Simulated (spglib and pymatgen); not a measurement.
This cell was written in a non-standard basis with a shifted origin.

```yaml
crystal:
  lattice:
    - [4.70520, 5.44893, -2.69630]
    - [9.41040, 0.00000, 0.00000]
    - [0.00000, 0.00000, -5.39261]
  atoms:
    - { symbol: Co, position: [0.34839, 0.32190, 0.26735] }
    - { symbol: Co, position: [0.07173, 0.07014, 0.65568] }
    - { symbol: Co, position: [0.62505, 0.57366, 0.37902] }
    - { symbol: Co, position: [0.34839, 0.32190, 0.76735] }
    - { symbol: Co, position: [0.62505, 0.79348, 0.87902] }
    - { symbol: Co, position: [0.07173, 0.85032, 0.15568] }
    - { symbol: Sc, position: [0.61889, 0.45390, 0.88210] }
    - { symbol: Sc, position: [0.61889, 0.91940, 0.38210] }
    - { symbol: Sc, position: [0.07789, 0.18990, 0.15260] }
    - { symbol: Sc, position: [0.07789, 0.72440, 0.65260] }
    - { symbol: Si, position: [0.14993, 0.25880, 0.61658] }
    - { symbol: Si, position: [0.79869, 0.09675, 0.54220] }
    - { symbol: Si, position: [0.89809, 0.54705, 0.99250] }
    - { symbol: Si, position: [0.54685, 0.06034, 0.91812] }
    - { symbol: Si, position: [0.34839, 0.82190, 0.26735] }
    - { symbol: Si, position: [0.54685, 0.38500, 0.41812] }
    - { symbol: Si, position: [0.14993, 0.58346, 0.11658] }
    - { symbol: Si, position: [0.89809, 0.54705, 0.49250] }
    - { symbol: Si, position: [0.34839, 0.82190, 0.76735] }
    - { symbol: Si, position: [0.79869, 0.09675, 0.04220] }
```

### Question
Reduce this cell to its standard setting and name the space group.

### Answer
Orthorhombic, point group mmm, Pearson symbol oI40; the primitive cell holds 20 atoms. Sites, in one of the equivalent choices of origin:

Space group Ibam (No. 72); a = 9.4104 Å, b = 10.8979 Å, c = 5.3926 Å, α = β = γ = 90.00°

| atom | site | symmetry | x | y | z |
|---|---|---|---|---|---|
| Sc | 8j | ..m | 0.2328 | 0.3648 | 0.0000 |
| Co | 4a | 222 | 0.0000 | 0.0000 | 0.2500 |
| Co | 8j | ..m | 0.3901 | 0.1383 | 0.0000 |
| Si | 4b | 222 | 0.0000 | 0.5000 | 0.2500 |
| Si | 8g | .2. | 0.0000 | 0.2251 | 0.2500 |
| Si | 8j | ..m | 0.1623 | 0.0992 | 0.0000 |

Coordinates from mp-1189893 of the Materials Project (computed, not measured). Analysis: spglib and pymatgen, 0.01 Å.
